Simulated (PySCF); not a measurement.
Zr(OH)4 (H4O4Zr), SMILES [OH][Zr]([OH])([OH])[OH], multiplicity 1. Atoms are numbered in the order given.

```xyz
9

Zr     0.0000     0.0000     0.0000
O      1.1125     1.1125    -1.1125
H      1.6634     1.6634    -1.6634
O     -1.1125     1.1125     1.1125
H     -1.6634     1.6634     1.6634
O     -1.1125    -1.1125    -1.1125
H     -1.6634    -1.6634    -1.6634
O      1.1125    -1.1125     1.1125
H      1.6634    -1.6634     1.6634
```

Coordinates come from a PBE0-D3(BJ)/def2-SVP optimisation. The multiplicity is an assumed one; no other spin state was optimised. The isomer is the one that the SMILES or the coordinates give; other isomers of the formula were not compared. The def2 effective core potentials stand for the cores of Zr; spin–orbit coupling is left out. Other conformers were not sampled.

These are CAM-B3LYP/def2-TZVP in PySCF values and carry that method's errors.

Symmetry labels are those of the subgroup D2 that the program uses (full group Td).

List the valence orbital energies around the gap with their symmetry. (The exact figures need the calculation; the answer reports its results.)


| orbital | symmetry | energy (eV) |
|---|---|---|
| HOMO−7 | A | -11.35 |
| HOMO−6 | A | -11.35 |
| HOMO−5 | B1 | -10.61 |
| HOMO−4 | B2 | -10.61 |
| HOMO−3 | B3 | -10.61 |
| HOMO−2 | B1 | -9.96 |
| HOMO−1 | B2 | -9.96 |
| HOMO | B3 | -9.96 |
| LUMO | A | 0.61 |
| LUMO+1 | B1 | 1.35 |
| LUMO+2 | B2 | 1.35 |
| LUMO+3 | B3 | 1.35 |
